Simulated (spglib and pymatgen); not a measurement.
Film: Sc2In, P6₃/mmc (No. 194), a = b = 5.0430 Å, c = 6.3023 Å, α = β = 90.00°, γ = 120.00°.

Substrate: InP, F-43m (No. 216), a = b = c = 5.9039 Å, α = β = γ = 90.00°; face (111).

How well do low-index faces of Sc2In match InP (111)? Give a small common cell within about 3 % in length and 1 % in angle.

Several could match; the one computed here: lattice matching after Zur and McGill, cells up to 250 Å², about 3 % in length and 1 % in angle, strain as put on the film; geometry alone, chemistry at the interface ignored.

| film face | film meshes | substrate meshes | area (Å²) | side 1 (Å) | side 2 (Å) | angle (°) | strain 1 (%) | strain 2 (%) |
|---|---|---|---|---|---|---|---|---|
| (001) | 9 | 13 | 196.2 | 15.05 | 15.05 | 60.0 | -0.5 | -0.5 |
| (100) | none | – | – | – | – | – | – | – |
| (110) | 4 | 15 | 226.4 | 11.05 | 20.87 | 79.1 | +2.5 | +0.2 |
| (101) | 5 | 13 | 196.2 | 11.05 | 18.20 | 77.5 | +2.5 | -0.9 |

InP: Coordinates from mp-20351 of the Materials Project (computed, not measured).

Coordinates from mp-31348 of the Materials Project (computed, not measured). Worked out with spglib and pymatgen to 0.01 Å.
